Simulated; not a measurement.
# Functionals side by side, with their cost (level): Na₂SbAuF₆ (P1, 10 atoms in the cell)

Cell: a = 6.5327 Å, b = 6.5327 Å, c = 6.5327 Å, α = 60.00°, β = 60.00°, γ = 60.00°.

Program: an electronic-structure code, default PAW files made with PBE; each row names its functional.

Base settings: basis.ecutwfc = 420 eV; kpoints.mp_grid.grid = 2 2 2; kpoints.mp_grid.shift = 0.5 0.5 0.5; hamiltonian.xc = pbe0; hamiltonian.pseudopotentials = {kind: paw} (the program's default PAW files); scf.occupations.method = fixed.

Differences are taken from PBE0, a reference of convenience: it is no measurement, and no ranking of the functionals follows.

Core times come from one kind of shared machine and are given to one figure; runs under 30 s give none.

The starting cell comes from a database of computed structures (which also holds hypothetical and non-ambient phases and stackings), without a prior relaxation at this level. Its atoms were displaced at random from the sites of space group no. 225. Spin-orbit coupling is off. In the base run, forces exceed 1 eV/Å. The program's pressure includes its estimate of the finite-basis (Pulay) stress. The shifted mesh does not hold Γ, so a gap read on it misses any band edge there.

```tsv
level	gap on the mesh less reference (eV)	pressure less reference (GPa)	largest difference in the force on any atom (eV/Å)	core time / reference (rough)
PBEsol	-1.950	-1.17	0.157	–
HSE06	-0.732	-0.01	0.029	0.7
PBE0	0.000	0.00	0.000	1
```

PBEsol ran in under 30 s, against roughly 200 s for PBE0.

Keys are those of the program.
